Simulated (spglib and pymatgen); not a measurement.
Simulated powder pattern, Cu Kα, λ = 1.54184 Å (kinematic, ideal powder, no thermal factors, no anomalous dispersion; the 14 strongest lines at most, above 1 %, up to 2θ = 90°):

```tsv
2θ (°)	I/Imax (%)
16.99	11
19.81	21
24.33	100
25.74	48
27.98	77
30.40	29
34.01	11
34.38	13
35.03	15
37.41	12
40.25	26
41.61	12
42.20	19
52.55	12
```

Task: Which structure gives this pattern?
A. CsSO4, P2₁/m (No. 11), a = 5.3410 Å, b = 5.8804 Å, c = 7.0851 Å, α = γ = 90.00°, β = 102.34°
B. Cs2Ni3S4, P6₃/mmc (No. 194), a = b = 5.8491 Å, c = 15.2169 Å, α = β = 90.00°, γ = 120.00°
C. Er2S2O, P2₁/c (No. 14), a = 8.1833 Å, b = 6.7974 Å, c = 6.7876 Å, α = γ = 90.00°, β = 99.55°
D. Cs2SO4, Pnma (No. 62), a = 8.2540 Å, b = 6.2504 Å, c = 10.9433 Å, α = β = γ = 90.00°

Result: A, CsSO4, P2₁/m (No. 11), a = 5.3410 Å, b = 5.8804 Å, c = 7.0851 Å, α = γ = 90.00°, β = 102.34°

Other candidates: Er2S2O, DFT-relaxed, Materials Project mp-8762; Cs2SO4, DFT-relaxed, Materials Project mp-505782; Cs2Ni3S4, DFT-relaxed, Materials Project mp-28486.

Coordinates from mp-1103912 of the Materials Project (computed, not measured). (spglib and pymatgen; tolerance 0.01 Å.)
